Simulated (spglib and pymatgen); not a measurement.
Simulated powder pattern, Cu Kα1, λ = 1.54056 Å (kinematic, ideal powder, no thermal factors, no anomalous dispersion; the 14 strongest lines at most, above 1 %, up to 2θ = 90°):

| 2θ (°) | I/Imax (%) |
|---|---|
| 9.89 | 33 |
| 24.20 | 12 |
| 28.07 | 14 |
| 31.09 | 100 |
| 38.55 | 17 |
| 40.35 | 11 |
| 41.62 | 50 |
| 42.80 | 6.2 |
| 52.85 | 22 |
| 59.36 | 21 |
| 67.92 | 6.5 |
| 69.42 | 19 |
| 75.96 | 8.3 |
| 89.73 | 6.9 |

Problem. Which structure gives this pattern?
A) La(GeRu)2, I4/mmm (No. 139), a = b = 4.3089 Å, c = 10.1415 Å, α = β = γ = 90.00°
B) La(PRu)2, I4/mmm (No. 139), a = b = 4.0254 Å, c = 10.9512 Å, α = β = γ = 90.00°
C) Er3RuI3, P2₁/m (No. 11), a = 8.7196 Å, b = 4.1963 Å, c = 12.1480 Å, α = γ = 90.00°, β = 94.30°
D) La2Ru2I, P6₃/mmc (No. 194), a = b = 4.3360 Å, c = 17.8677 Å, α = β = 90.00°, γ = 120.00°

Solution. D, La2Ru2I, P6₃/mmc (No. 194), a = b = 4.3360 Å, c = 17.8677 Å, α = β = 90.00°, γ = 120.00°

Other candidates: La(PRu)2, DFT-relaxed, Materials Project mp-9886; Er3RuI3, DFT-relaxed, Materials Project mp-1213004; La(GeRu)2, DFT-relaxed, Materials Project mp-19900.

Structure: Materials Project mp-1205711, relaxed with DFT. Analysis: spglib and pymatgen, 0.01 Å.
